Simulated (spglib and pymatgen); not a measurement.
Simulated powder pattern, Cu Kα, λ = 1.54184 Å (kinematic, ideal powder, no thermal factors, no anomalous dispersion; the 14 strongest lines at most, above 1 %, up to 2θ = 90°):

| 2θ (°) | I/Imax (%) |
|---|---|
| 25.14 | 93 |
| 32.81 | 88 |
| 36.33 | 74 |
| 42.95 | 100 |
| 54.11 | 5.2 |
| 54.46 | 14 |
| 61.14 | 14 |
| 69.33 | 8.3 |
| 69.93 | 14 |
| 70.02 | 12 |
| 77.09 | 5.5 |
| 77.16 | 5.9 |
| 81.53 | 7.3 |
| 88.42 | 2.8 |

Task: Pick the candidate that matches the pattern.
(A) LiNO3, R-3c, hexagonal axes (No. 167), a = b = 4.6550 Å, c = 14.8355 Å, α = β = 90.00°, γ = 120.00°
(B) TaNO, C2/m (No. 12), a = 13.0895 Å, b = 3.8624 Å, c = 6.7307 Å, α = γ = 90.00°, β = 107.67°
(C) AgNO3, R3m, hexagonal axes (No. 160), a = b = 5.1819 Å, c = 8.6362 Å, α = β = 90.00°, γ = 120.00°
(D) Si2N2O, Cmc2₁ (No. 36), a = 8.8897 Å, b = 5.5041 Å, c = 4.8586 Å, α = β = γ = 90.00°

Result: A, LiNO3, R-3c, hexagonal axes (No. 167), a = b = 4.6550 Å, c = 14.8355 Å, α = β = 90.00°, γ = 120.00°

Other candidates: TaNO, DFT-relaxed, Materials Project mp-5813; Si2N2O, DFT-relaxed, Materials Project mp-4497; AgNO3, DFT-relaxed, Materials Project mp-8196.

The structure is the DFT-relaxed one (GGA, GGA+U or r2SCAN) of Materials Project entry mp-8180. Worked out with spglib and pymatgen to 0.01 Å.
